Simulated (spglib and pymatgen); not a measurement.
# Nd₂(MoO₄)₃: one structure

Space group C2/c (No. 15); a = 7.513 Å, b = 11.651 Å, c = 11.824 Å, α = 90.00°, β = 108.28°, γ = 90.00°

```csv
atom,site,symmetry,x,y,z
Nd,8f,1,0.1684,0.3762,0.0898
Mo,4e,2,0.0000,0.6265,0.2500
Mo,8f,1,0.1608,0.1244,0.5734
O,8f,1,0.3772,0.2051,0.1163
O,8f,1,0.3351,0.0384,0.2822
O,8f,1,0.0251,0.0472,0.9013
O,8f,1,0.0591,0.2219,0.4584
O,8f,1,0.3490,0.0429,0.5438
O,8f,1,0.2405,0.3028,0.2910
```

Primitive lattice vectors (Å):
```
 3.7566  -5.8255   0.0000
 3.7566   5.8255   0.0000
-3.7087   0.0000  11.2269
```

### Question
Give the reciprocal lattice vectors (with 2π) and the volume of the Brillouin zone.

### Answer
rows in 1/Å:
```
 0.8363  -0.5393   0.2763
 0.8363   0.5393   0.2763
 0.0000   0.0000   0.5597
```

Zone volume 0.5048 Å⁻³.

### Question
Reduce the Γ-centred 4×4×2 Monkhorst–Pack mesh by symmetry and time reversal: how many points are left?

### Answer
14 of 32.

The structure is the DFT-relaxed one (GGA, GGA+U or r2SCAN) of Materials Project entry mp-698669. By spglib and pymatgen, symprec 0.01 Å.
